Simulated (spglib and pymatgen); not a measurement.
## MoS2 structure problem

An unreduced description of a crystal follows.

```cif
data_MoS2
_chemical_formula_sum 'Mo1 S2'
_space_group_name_H-M_alt 'P 1'
_space_group_IT_number 1
_cell_length_a 3.18413
_cell_length_b 3.18413
_cell_length_c 17.62462
_cell_angle_alpha 100.408
_cell_angle_beta 84.817
_cell_angle_gamma 120.000
loop_
_space_group_symop_operation_xyz
  'x, y, z'
loop_
_atom_site_label
_atom_site_type_symbol
_atom_site_fract_x
_atom_site_fract_y
_atom_site_fract_z
_atom_site_occupancy
Mo1 Mo 0.59005 0.81389 0.95325 1
S1 S 0.25672 0.05773 0.86376 1
S2 S 0.25672 0.23671 0.04274 1
```

What is the symmetry of this crystal? Give space group, standard cell and sites.

Hexagonal, point group -6m2, Pearson symbol hP3; the primitive cell holds 3 atoms. Sites, in one of the equivalent choices of origin:

Space group P-6m2 (No. 187); a = b = 3.184 Å, c = 17.335 Å, α = β = 90.00°, γ = 120.00°

```csv
atom,site,symmetry,x,y,z
Mo,1a,-6m2,0.0000,0.0000,0.0000
S,2h,3m.,0.3333,0.6667,0.0895
```

The structure is the DFT-relaxed one (GGA, GGA+U or r2SCAN) of Materials Project entry mp-1023924. Worked out with spglib and pymatgen to 0.01 Å.
